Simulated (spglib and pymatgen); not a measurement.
Total pair distribution g(r) of the ideal crystal, all pairs weighted alike, broadened by a Gaussian of σ = 0.08 Å:

```
r (Å) | g(r)
      2.5 |  0.00
      2.6 | # 0.19
      2.7 | ############# 2.00
      2.8 | ############################## 4.52
      2.9 | ############## 2.15
      3.0 | # 0.21
      3.1 |  0.00
      3.2 |  0.00
      3.3 | # 0.15
      3.4 | ######### 1.42
      3.5 | ################### 2.90
      3.6 | ######### 1.31
      3.7 | ##### 0.74
      3.8 | ######## 1.23
      3.9 | #### 0.57
      4.0 | ####### 1.11
      4.1 | ########################## 3.85
      4.2 | ################### 2.90
      4.3 | ### 0.46
      4.4 |  0.02
      4.5 | # 0.11
      4.6 | ###### 0.91
      4.7 | ########### 1.60
      4.8 | #### 0.66
      4.9 | ##### 0.75
      5.0 | ######### 1.42
      5.1 | #### 0.60
      5.2 | # 0.09
      5.3 | ### 0.45
      5.4 | ######### 1.37
      5.5 | ######### 1.40
      5.6 | ######### 1.32
      5.7 | ##### 0.77
      5.8 | # 0.12
      5.9 |  0.00
      6.0 |  0.01
```

Which structure gives this pair distribution?
A. Cs2Ni3S4, Fmmm (No. 69), a = 5.9751 Å, b = 10.1338 Å, c = 14.6924 Å, α = β = γ = 90.00°
B. RbGdS2, R-3m, hexagonal axes (No. 166), a = b = 4.1153 Å, c = 22.9734 Å, α = β = 90.00°, γ = 120.00°
C. GdTlS2, R-3m, hexagonal axes (No. 166), a = b = 4.0673 Å, c = 22.4608 Å, α = β = 90.00°, γ = 120.00°
D. CsGdS2, R-3m, hexagonal axes (No. 166), a = b = 4.1350 Å, c = 24.2116 Å, α = β = 90.00°, γ = 120.00°

D, CsGdS2, R-3m, hexagonal axes (No. 166), a = b = 4.1350 Å, c = 24.2116 Å, α = β = 90.00°, γ = 120.00°

Other candidates: Cs2Ni3S4, DFT-relaxed, Materials Project mp-1080141; GdTlS2, DFT-relaxed, Materials Project mp-557655; RbGdS2, DFT-relaxed, Materials Project mp-7045.

Coordinates from mp-9084 of the Materials Project (computed, not measured). By spglib and pymatgen, symprec 0.01 Å.
